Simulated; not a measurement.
Time series of an NVE run of composition SiGe, cell Si32Ge32, first heated far above this temperature, then brought to it, at a temperature that wasn't checked against the liquidus, so perhaps supercooled [in the run: it was liquid; density 3.88 g/cm³]. Calculation: PBE (plane waves, PAW). Free energies are counted from the first row's. On the run's last frame a denser k-mesh moved the forces by 0.104 eV/Å rms, the static pressure by 0.06 GPa and the free energy by 6 meV/atom, which is about how far such values are converged.

```
t (fs)  F − F0 (eV)  E_kin (eV)  P (GPa)
------  -----------  ----------  -------
0.0           0.000      10.776    -1.84
180.0         0.126      10.652    -0.24
360.0        -0.745      11.525    -0.34
540.0        -0.631      11.410    -0.53
720.0         0.197      10.583    -0.41
900.0         0.081      10.699    -0.01
1080.0       -1.442      12.216    -0.41
1260.0       -0.336      11.114    -0.23
1440.0       -0.884      11.662    -1.45
1620.0       -0.256      11.035    -0.76
1800.0       -0.449      11.230    -0.69
1980.0        0.821       9.962     0.30
2160.0       -0.509      11.287    -0.82
2340.0       -0.681      11.459    -0.18
2520.0        0.891       9.887     0.94
2700.0       -0.519      11.298    -1.05
2880.0       -0.019      10.800    -1.37
3060.0       -0.108      10.884    -0.22
3240.0       -0.333      11.106    -0.18
3420.0        0.512      10.269     0.21
3600.0       -0.583      11.360     0.65
3780.0       -0.138      10.917    -0.36
3960.0       -0.140      10.916    -1.15
4140.0       -0.720      11.498    -0.41
4320.0        0.142      10.636    -1.03
4500.0        0.386      10.395    -0.67
4680.0        0.804       9.973     0.30
4860.0       -0.181      10.957    -1.00
5040.0        0.298      10.481    -1.20
5220.0       -0.112      10.890    -1.16
5400.0       -1.085      11.863    -1.37
5580.0       -0.859      11.636    -1.50
5760.0       -0.708      11.484    -1.37
5940.0        0.291      10.486    -0.42
6120.0       -0.883      11.658     0.18
```

Task: Estimate the mean temperature and pressure of the run and judge its energy conservation.

Result: With 3N − 3 = 189 degrees of freedom, T = 2⟨E_kin⟩/((3N − 3)k_B) = 1341 ± 9 K over all steps; mean pressure -0.47 ± 0.06 GPa; F + E_kin drifts by 0.00 meV/atom per ps, negligible against the kinetic energy of 173 meV/atom.
